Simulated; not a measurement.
Output of an unnamed-code run (abridged):

```
WARN dft: RAYON_NUM_THREADS=1 ignored (pool sized by the plan → 1); use --threads N
Pseudopotentials: kind: paw
Pseudopotential: Cs, paw, valence charge 9
Pseudopotential: Hg, paw, valence charge 20
Crystal: 6 atoms, lattice volume = 233.795 Å³
Basis set: ecut = 420 eV, 4553 PW (Γ)
Bands: 59, of which v1, the nominal top of the filled ones, is band 49 counted from 1 (48 counted from 0)
Symmetry: 1 space group operations
Space group: P1 (ITA 1), of the structure as read, at distance tolerance 6.2e-5 Å
k-points: 26 of 48 (time reversal used)
PAW frozen core: Cs, regenerated for the run's functional, and the local potential with it
PAW frozen core: Hg, regenerated for the run's functional, and the local potential with it
Initial density: superposition of atomic densities (chi_scale 0.1, normalization cell, long waves kept (reshape's long-wave potential 0.01 eV rms))
Initial wavefunctions: pseudopotential atomic-orbital guess
Eigensolver: davidson
Functional: x = slater, c = lda
SCF iter   1: F=—  HF=-65111.422084 eV  |F-HF|=—  |Δ(HF+E_count)|=         —  Δρ=4.78e-2  dr2=1.26e1  ethr=3.10e-3  ⟨swp⟩=8.5  Hψ=6071  notcnv=0
all-band conjugate gradients solve this SCF's bands
preconditioner: auto → LDOS
SCF iter   2: F=—  HF=-65110.714704 eV  |F-HF|=—  |Δ(HF+E_count)|=   7.07e-1  S|Δr|=    0.00e0  Δρ=6.25e-2  dr2=9.54e0  ethr=3.10e-3  ⟨swp⟩=4.0  Hψ=4176  notcnv=0  defer=76
SCF iter   3: F=—  HF=-65107.513072 eV  |F-HF|=—  |Δ(HF+E_count)|=    3.20e0  S|Δr|=    0.00e0  Δρ=6.45e-3  dr2=1.51e-1  ethr=3.10e-3  ⟨swp⟩=3.0  Hψ=3272  notcnv=0  defer=82
SCF iter   4: F=—  HF=-65107.460739 eV  |F-HF|=—  |Δ(HF+E_count)|=   5.23e-2  S|Δr|=    0.00e0  Δρ=1.55e-3  dr2=1.46e-2  ethr=1.54e-4  ⟨swp⟩=2.5  Hψ=2613  notcnv=0  defer=76
SCF iter   5: F=—  HF=-65107.456900 eV  |F-HF|=—  |Δ(HF+E_count)|=   3.84e-3  S|Δr|=    0.00e0  Δρ=9.22e-4  dr2=3.13e-3  ethr=1.49e-5  ⟨swp⟩=2.0  Hψ=2282  notcnv=0  defer=76
SCF iter   6: F=—  HF=-65107.456024 eV  |F-HF|=—  |Δ(HF+E_count)|=   8.76e-4  S|Δr|=    0.00e0  Δρ=2.37e-4  dr2=1.27e-4  ethr=3.19e-6  ⟨swp⟩=2.2  Hψ=2387  notcnv=0  defer=76
SCF iter   7: F=—  HF=-65107.456040 eV  |F-HF|=—  |Δ(HF+E_count)|=   1.61e-5  S|Δr|=    0.00e0  Δρ=8.61e-5  dr2=1.83e-5  ethr=1.30e-7  ⟨swp⟩=2.0  Hψ=2637  notcnv=0  defer=76
SCF iter   8: F=—  HF=-65107.456063 eV  |F-HF|=—  |Δ(HF+E_count)|=   2.33e-5  S|Δr|=    0.00e0  Δρ=1.93e-5  dr2=9.51e-7  ethr=1.86e-8  ⟨swp⟩=2.0  Hψ=2610  notcnv=0  defer=76
SCF iter   9: F=—  HF=-65107.456063 eV  |F-HF|=—  |Δ(HF+E_count)|=   1.03e-8  S|Δr|=    0.00e0  Δρ=5.90e-6  dr2=1.02e-7  ethr=1.02e-10  ⟨swp⟩=15.0  Hψ=7991  notcnv=0
SCF iter  10: F=-65107.456063 eV  HF=-65107.456063 eV  |F-HF|=4.29e-9  |Δ(HF+E_count)|=   2.77e-8  S|Δr|=    0.00e0  Δρ=2.05e-6  dr2=1.39e-8  ethr=1.02e-10  ⟨swp⟩=4.0  Hψ=4930  notcnv=0
SCF 1 converged in 10 iterations: F = -65107.456063 eV  dr2 = 1.39e-8
SCF converged after 10 iterations
Stability not checked (fill_not_monotonic)
Free energy (F): -65107.456063 eV
Harris-Foulkes:  -65107.456063 eV  (|F-HF|=4.29e-9)
Internal energy: -65107.445555 eV  (E = F + TS)
E sigma→0 (E₀):  -65107.452561 eV
Entropy (-TS):   -0.010508 eV (-1.751 meV/atom)
Fermi energy:    8.343420 eV
--- Per-component energies (eV) ---
  E_band       = -2158.076756
  E_kinetic    = 2591.705081
  E_local      = -15361.008699  (includes V_loc(G=0)·N_el)
  E_nonlocal   = 412.860021
  E_hartree    = 6670.840647
  E_xc         = -1189.908466
  E_vxc        = -1270.106071  (∫ρ·V_xc dr)
  E_paw        = -48464.782573  (= ΣΔE_a)
  E_vpaw       = -1873.210831  (= ΣTr[D̂ρ^β])
  E_aug_tail   = 0.001543  (compensation charges beyond the density's cutoff)
  E_ewald      = -9769.998807
  E_core_change = 2.845699  (= ΣΔE_core)
  E_smearing   = -0.010508  (= −TS)
  E_closure    = 0.000000  (closes the sum)
  Σ components = -65107.456063   (vs F -65107.456063, Δ=0.00e0)
--- Forces (eV/Å), atoms counted from 1 ---
  atom   1  Cs     0.00810951    -0.01580093    -0.05448582
  atom   2  Cs     0.02701388     0.01600003     0.04700690
  atom   3  Hg    -0.01570306     0.08191756    -0.02919308
  atom   4  Hg    -0.00600024    -0.05331915     0.00582959
  atom   5  Hg     0.00247278    -0.10238376    -0.00457928
  atom   6  Hg    -0.01589190     0.07362417     0.03543162
  max |Σ_I F_I| component: 3.79e-5 eV/Å
--- Stress (GPa, compression-positive) ---
       -2.531394      -0.030845      -0.109520
       -0.030845      -2.047981      -0.043996
       -0.109520      -0.043996      -2.155609
  P = ⅓ Tr σ = -2.2450 GPa (-22.450 kbar)
  The stress holds the Pulay correction. Without it, at fixed plane waves, as pw.x and ABINIT print it: P = -2.2624 GPa
--- Band table (eV; the first three rows and the last of 26) ---
  k-point 0: bands = ["-107.1232", "-107.1228", "-107.1210", "-107.1136", "-55.3246", "-55.3207", "-55.3160", "-55.3145", "-55.3117", "-55.3109", "-55.2983", "-55.2945", "-55.2944", "-55.2879", "-55.2859", "-55.2791", "-14.5590", "-14.5131", [...]
  k-point 1: bands = ["-107.1232", "-107.1228", "-107.1211", "-107.1136", "-55.3246", "-55.3211", "-55.3166", "-55.3129", "-55.3117", "-55.3086", "-55.3011", "-55.2968", "-55.2927", "-55.2880", "-55.2857", "-55.2788", "-14.5511", "-14.5184", [...]
  k-point 2: bands = ["-107.1232", "-107.1228", "-107.1211", "-107.1136", "-55.3246", "-55.3214", "-55.3168", "-55.3131", "-55.3077", "-55.3073", "-55.3045", "-55.2991", "-55.2917", "-55.2882", "-55.2854", "-55.2786", "-14.5372", "-14.5298", [...]
  k-point 25: bands = ["-107.1232", "-107.1228", "-107.1211", "-107.1136", "-55.3246", "-55.3214", "-55.3168", "-55.3132", "-55.3077", "-55.3074", "-55.3044", "-55.2991", "-55.2914", "-55.2886", "-55.2854", "-55.2785", "-14.5450", "-14.5219", [...]
```

The structure:

```
CELL_PARAMETERS angstrom
     -2.76236     4.43527     4.77062
      2.76236    -4.43527     4.77062
      2.76236     4.43527    -4.77062
ATOMIC_POSITIONS crystal
  Cs 0.31146 0.55679 0.75190
  Cs 0.69003 0.43652 0.24303
  Hg 0.90771 0.84176 0.07762
  Hg 0.09146 0.16547 0.92307
  Hg 0.26237 0.83482 0.43363
  Hg 0.73697 0.16464 0.57074
```

Reconstruct the input of this run.

Other spellings and defaults could give the same log, and not every line can be read from it. The input that was run (DFT, LDA (PW92), plane waves, PAW files made with PBE):

Input for the unnamed code:
```yaml
crystal:
  lattice:
    - [-2.76236000, 4.43527500, 4.77062000]
    - [2.76236000, -4.43527500, 4.77062000]
    - [2.76236000, 4.43527500, -4.77062000]
  atoms:
    - { symbol: Cs, position_ang: [2.75472484, 2.24678613, 0.55505210] }
    - { symbol: Cs, position_ang: [-0.02895506, 2.20228258, 4.21499543] }
    - { symbol: Hg, position_ang: [0.03224779, 0.63679904, 7.97570380] }
    - { symbol: Hg, position_ang: [2.75427733, 3.76583233, -3.17791989] }
    - { symbol: Hg, position_ang: [2.77915791, -0.61570044, 3.16557830] }
    - { symbol: Hg, position_ang: [-0.00437558, 5.06982092, 1.57846458] }
basis:
  ecutwfc: 420.0
kpoints:
  mp_grid:
    grid: [3, 4, 4]
hamiltonian:
  xc: lda
  pseudopotentials:
    paw: { folder: ./paw }
    kind: paw
scf:
  occupations:
    method: cold
    width: 0.1
output:
  forces: true
  eigenvalues: true
  stress: true
```

The starting cell comes from a database of computed structures (which also holds hypothetical and non-ambient phases and stackings), without a prior relaxation at this level. Its atoms were displaced at random from the sites of space group no. 74. Spin-orbit coupling is off. The unnamed code's pressure includes its estimate of the finite-basis (Pulay) stress.

The unnamed code is a program for electronic structure.
